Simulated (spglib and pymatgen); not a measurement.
Space group P2₁/c (No. 14); a = 5.514 Å, b = 5.674 Å, c = 9.279 Å, α = 90.00°, β = 125.69°, γ = 90.00°

```tsv
atom	site	symmetry	x	y	z
Ca	4e	1	0.2617	0.4445	0.2505
Mn	2a	-1	0.0000	0.0000	0.0000
Ru	2d	-1	0.5000	0.0000	0.5000
O	4e	1	0.3560	0.2128	0.0481
O	4e	1	0.2584	0.6949	0.0477
O	4e	1	0.1520	0.0299	0.2467
```

Task: Generate every atomic position in the conventional cell.

Result: 20 atoms, in fractional coordinates:

```csv
atom,x,y,z
Ca,0.2617,0.0555,0.7505
Ca,0.2617,0.4445,0.2505
Ca,0.7383,0.5555,0.7495
Ca,0.7383,0.9445,0.2495
Mn,0.0000,0.0000,0.0000
Mn,0.0000,0.5000,0.5000
Ru,0.5000,0.0000,0.5000
Ru,0.5000,0.5000,0.0000
O,0.3560,0.2128,0.0481
O,0.3560,0.2872,0.5481
O,0.6440,0.7128,0.4519
O,0.6440,0.7872,0.9519
O,0.2584,0.6949,0.0477
O,0.2584,0.8051,0.5477
O,0.7416,0.1949,0.4523
O,0.7416,0.3051,0.9523
O,0.1520,0.0299,0.2467
O,0.1520,0.4701,0.7467
O,0.8480,0.5299,0.2533
O,0.8480,0.9701,0.7533
```

Coordinates from mp-1227575 of the Materials Project (computed, not measured). (spglib and pymatgen; tolerance 0.01 Å.)
